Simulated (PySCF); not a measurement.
Gas-phase reaction: TaOF3 + 2 FO ⇌ TaF5 + O3

Energies from PySCF, thermal terms from the rigid-rotor harmonic-oscillator model, ideal gas at 1 bar. † marks an energy on the PBE0/def2-TZVP geometry and frequencies; other levels use their own. Open shells (unrestricted): FO (multiplicity 2); the rest are closed-shell singlets. Spin-orbit splitting is ignored; it lowers the true energy and changes the entropy of FO. Ta: scalar-relativistic def2 core potential, no spin-orbit coupling. TaOF3: computed as isolated molecules; such fragments, hydroxides, amides, oligomers or adducts are transient or little studied in the gas. Strong static correlation: O3.

PBE/def2-SVP gives ΔH°(298 K) = -558 kJ.

Problem. What do PBE0/def2-SVP†, r2SCAN/def2-TZVP†, BLYP/def2-TZVP† give?

Solution. PBE0/def2-SVP†: -503 kJ; r2SCAN/def2-TZVP†: -520 kJ; BLYP/def2-TZVP†: -503 kJ. For scale, ΔH°(298 K) is -558 kJ at this level, -496 kJ at ωB97M-V/def2-TZVP†, and runs from -891 to -250 kJ over the 18 levels computed († marks an energy on the PBE0/def2-TZVP geometry).
